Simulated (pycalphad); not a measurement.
# Phase fractions of Sn-44.2Zn (at.%)

All values are pycalphad results on the COST 507 light-alloy database (1999) (1 atm), not direct measurements. These are 1990s assessments: newer ones move some temperatures and phases. Amounts are mole fractions of atoms.

```
T (K)  LIQUID  HCP_ZN  BCT_A5
-----  ------  ------  ------
600     1.000       -       -
570     0.874   0.126       -
540     0.771   0.229       -
510     0.703   0.297       -
480     0.655   0.345       -
450         -   0.439   0.561
420         -   0.440   0.560
390         -   0.440   0.560
360         -   0.440   0.560
330         -   0.441   0.559
300         -   0.441   0.559
```

HCP_ZN is hcp (Zn); BCT_A5 is bct (Sn).
